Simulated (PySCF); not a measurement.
Gas-phase reaction: 4 AlCl₂ + 2 C₄H₁₀ (n-butane) = 4 Al(CH₃)Cl₂ + C₄H₈ (trans-2-butene)

Method: PySCF energies plus ideal-gas RRHO corrections (1 bar). S°(298 K) at PBE0/def2-TZVP differs from the NASA 1993 table for C₄H₁₀ (n-butane) (-9 J/mol/K); whether the harmonic model or the table's entry is off was not settled. † marks an energy on the PBE0/def2-TZVP geometry and frequencies; other levels use their own. MP2 and CCSD(T) freeze the core. 6-31G* has spherical d functions here. Open shells (unrestricted): AlCl₂ (multiplicity 2); the rest are closed-shell singlets. B3LYP is the form with VWN-RPA correlation. Methyl groups turn as free rotors in Al(CH₃)Cl₂. Al(CH₃)Cl₂: computed as isolated molecules; such fragments, hydroxides, amides, oligomers or adducts are transient or little studied in the gas. MP2 isn't extrapolated to the basis-set limit; its ΔH°(298 K) is -533.5 kJ in def2-SVP and -565.3 kJ in def2-TZVPP. CCSD(T) isn't extrapolated to the basis-set limit. The harmonic model lacks anharmonicity and excited electronic states, which grow with temperature; levels with a mode under 35 cm⁻¹ are left out. Internal rotation in C₄H₁₀ (n-butane), C₄H₈ (trans-2-butene) is treated as a harmonic vibration of one conformer, which makes the entropy rough.

```
level               ΔE electronic, kJ  ΔH°(298 K), kJ  ΔS°(298 K), J/K  ΔG°(1000 K), kJ
------------------  -----------------  --------------  ---------------  ---------------
B3LYP/6-31G*                     -472            -498             -134             -379
B3LYP/def2-TZVP†                 -517            -544             -132             -428
CCSD(T)/def2-SVP†                -505            -533             -132             -416
HF/def2-TZVP†                    -388            -415             -132             -298
MP2/def2-SVP†                    -506            -533             -132             -417
PBE/def2-SVP                     -488            -515             -130             -400
PBE/def2-TZVP†                   -488            -515             -132             -398
PBE0/def2-SVP†                   -493            -520             -132             -403
ωB97M-V/def2-TZVP†               -575            -603             -132             -486
ωB97X-V/def2-TZVP†               -556            -583             -132             -466
```
ΔH° is lowest at ωB97M-V/def2-TZVP† and highest at HF/def2-TZVP†. No reference value is set beside these.
